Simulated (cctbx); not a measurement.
# A disordered crystal of nominal Ti3Mo

Cell a = 8.9330 Å, b = 3.2160 Å, c = 4.8280 Å, α = 90.00°, β = 90.00°, γ = 90.00°; space group Amm2 (no. 38); nominal formula Ti3Mo.

Simulated single-crystal data (cctbx): Mo Kα, λ = 0.71073 Å, to d = 0.84 Å, 80 % of the full sphere, strongest reflection 70000 counts, noise from counting, a 3 % proportional error and a noise floor of 4 counts (s.d.); no absorption, and some extinction, which the refinements don't model.

With every site full:

```text
Rint 0.021, 155 unique reflections to 0.84 A
cycle     R1     wR2    GooF  max shift (A)
   1  0.0800  0.2469  10.649   0.00863
   3  0.0259  0.0730   3.150   0.00006
final R1 0.0259 wR2 0.0730 GooF 3.150  parameters 14  data/parameter 11.1
atom        x        y        z      Ueq    occ   su(xyz)  su(Uiso or U11)
Mo1    0.50000  0.50000  0.73390   0.0118  1.000  0.00030  0.0006
Ti2    0.75973  0.50000  0.28981   0.0111  1.000  0.00057  0.0009
Ti3    0.00000  0.50000  0.69582   0.0027  1.000  0.00066  0.0009  NPD
difference map: max 2.10 min -0.99 rms 0.25
Q1    0.0000  0.0000  0.2373    2    2.11  0.20 A from Ti3
Q2    0.2566  0.0000  0.7547    4    1.34  0.22 A from Ti2
Q3    0.5000  0.0000  0.2427    2    1.07  0.04 A from Mo1
Q4    0.5000  0.0000  0.9049    2    0.21  1.59 A from Mo1
Q5    0.0374  0.0000  0.4854    4    0.21  1.44 A from Ti3
Q6    0.5000  0.0000  0.5620    2    0.21  1.58 A from Mo1
```

With the occupancies of the suspect sites free, each still typed as its main element:

```text
Rint 0.021, 155 unique reflections to 0.84 A
cycle     R1     wR2    GooF  max shift (A)
   1  0.0552  0.1565   6.800   0.00593
   7  0.0104  0.0247   1.073   0.00002
final R1 0.0103 wR2 0.0247 GooF 1.072  parameters 16  data/parameter 9.7
atom        x        y        z      Ueq    occ   su(xyz)  su(Uiso or U11)
Mo1    0.50000  0.50000  0.73425   0.0126  0.957  0.00012  0.0002
Ti2    0.75895  0.50000  0.28952   0.0116  1.000  0.00022  0.0004
Ti3    0.00000  0.50000  0.69484   0.0109  1.084  0.00029  0.0004
su of occupancy Mo1: 0.005
su of occupancy Ti3: 0.006
difference map: max 0.21 min -0.36 rms 0.09
Q1    0.4227  0.1596  0.7444    8    0.22  1.30 A from Mo1
Q2    0.0960  0.3033  0.2242    8    0.21  1.31 A from Ti3
Q3    0.5000  0.0000  0.9014    2    0.19  1.61 A from Mo1
Q4    0.1556  0.1250  0.2500    8    0.19  1.44 A from Ti2
Q5    0.1340  0.0000  0.5234    4    0.17  1.60 A from Ti2
Q6    0.5000  0.0000  0.5565    2    0.15  1.56 A from Mo1
```

**Question.** What is the disorder?

X-rays count electrons. Mo1 refines to 0.957(0.005), or 40.2 electrons; the site truly holds 0.9 Mo and 0.1 Ti, 40.0 electrons, which is 0.952 of Mo; Ti3 refines to 1.084(0.006), or 23.8 electrons; the site truly holds 0.9 Ti and 0.1 Mo, 24.0 electrons, which is 1.091 of Ti. A value under 1 can't tell vacancies from a lighter guest, and one over 1 needs a heavier guest; chemistry or a second radiation must settle which. Occupancy correlates with U and the scale, and the two elements' form factors differ in shape, so the match is approximate.

Freeing them takes R1 from 0.0259 to 0.0103 and GooF from 3.15 to 1.07.

This is a model crystal, built by substitution and not relaxed, with assumed displacement parameters.

Run times and hardware (cctbx, Ti3Mo), all on 1 thread of Intel Xeon Platinum 8259CL at 2.50GHz (Skylake/Cascade Lake), shared host:

| run | wall time |
| --- | --- |
| refinement (altered settings) | 0.44 s |
| refinement | 0.52 s |

[Middle refinement cycles are left out of these outputs.]

[Logs are printed without paths, hosts, clocks, repeated set-up lines and the standing remarks that a program may print on its own settings, such as how far it seeks lower states.]
